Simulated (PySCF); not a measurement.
Gas-phase reaction: 3 GaH(CH3)2 + C2H2 (acetylene) ⇌ 3 GaH + 2 C4H10 (isobutane)

Computed with PySCF and rigid-rotor harmonic-oscillator thermochemistry at 1 bar. † marks an energy on the PBE0/def2-TZVP geometry and frequencies. MP2 freezes the core. All species are closed-shell singlets. Ga: all electrons, no relativistic terms. Methyl groups turn as free rotors in GaH(CH3)2. GaH(CH3)2, GaH: computed as isolated molecules; such fragments, hydroxides, amides, oligomers or adducts are transient or little studied in the gas. MP2 isn't extrapolated to the basis-set limit; its ΔH°(298 K) is 41.2 kJ in def2-SVP and 126.5 kJ in def2-TZVPP. The harmonic model lacks anharmonicity and excited electronic states, which grow with temperature; levels with a mode under 35 cm⁻¹ are left out. Internal rotation in C4H10 (isobutane) is treated as a harmonic vibration of one conformer, which makes the entropy rough.

ΔH° and ΔS° at 298 K: BLYP/def2-TZVP† 3 kJ, 26 J/K; HF/def2-TZVP† -16 kJ, 26 J/K; M06-2X/def2-TZVP† 43 kJ, 26 J/K; MP2/def2-SVP† 41 kJ, 26 J/K; MP2/def2-TZVPP† 127 kJ, 26 J/K.

**Question.** With the heat capacities included, give log10 K (1 bar) at 1200, 1400, 1600, 2000, 2500 K from BLYP/def2-TZVP†, HF/def2-TZVP†, M06-2X/def2-TZVP†, MP2/def2-SVP†, MP2/def2-TZVPP†.

**Answer.** 
```csv
T (K),BLYP/def2-TZVP†,HF/def2-TZVP†,M06-2X/def2-TZVP†,MP2/def2-SVP†,MP2/def2-TZVPP†
1200,0.5,1.3,-1.3,-1.2,-4.9
1400,0.4,1.1,-1.1,-1.0,-4.2
1600,0.4,1.0,-0.9,-0.8,-3.6
2000,0.4,0.9,-0.7,-0.6,-2.8
2500,0.4,0.8,-0.4,-0.4,-2.2
```
